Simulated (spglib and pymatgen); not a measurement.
Space group Pnma (No. 62); a = 7.781 Å, b = 9.979 Å, c = 6.810 Å, α = 90.00°, β = 90.00°, γ = 90.00°

```csv
atom,site,symmetry,x,y,z
Ca,4c,.m.,0.0375,0.2500,0.1441
Ca,8d,1,0.1732,0.0650,0.6636
Au,4c,.m.,0.1223,0.7500,0.4518
```

All Au atoms are moved by 0.15 Å along [110], the rest is kept.

Q: Which space group has the crystal after this change?

A: Monoclinic, point group m (order 2, from 8), Pearson symbol mP16. Geometry alone; nothing is said of energy. Sites in one of the equivalent settings:

Space group Pc (No. 7); a = 9.9786 Å, b = 6.8098 Å, c = 7.7814 Å, α = β = γ = 90.00°

```json
[
 {"atom": "Ca", "site": "2a", "symmetry": "1", "x": "0.2500", "y": "0.1059", "z": "0.5375"},
 {"atom": "Ca", "site": "2a", "symmetry": "1", "x": "0.7500", "y": "0.3941", "z": "0.4625"},
 {"atom": "Ca", "site": "2a", "symmetry": "1", "x": "0.0650", "y": "0.4136", "z": "0.1732"},
 {"atom": "Ca", "site": "2a", "symmetry": "1", "x": "0.9350", "y": "0.0864", "z": "0.8268"},
 {"atom": "Ca", "site": "2a", "symmetry": "1", "x": "0.4350", "y": "0.4136", "z": "0.1732"},
 {"atom": "Ca", "site": "2a", "symmetry": "1", "x": "0.5650", "y": "0.0864", "z": "0.8268"},
 {"atom": "Au", "site": "2a", "symmetry": "1", "x": "0.2619", "y": "0.7018", "z": "0.3896"},
 {"atom": "Au", "site": "2a", "symmetry": "1", "x": "0.7619", "y": "0.2018", "z": "0.1341"}
]
```

The structure is the DFT-relaxed one (GGA, GGA+U or r2SCAN) of Materials Project entry mp-30366. By spglib and pymatgen, symprec 0.01 Å.
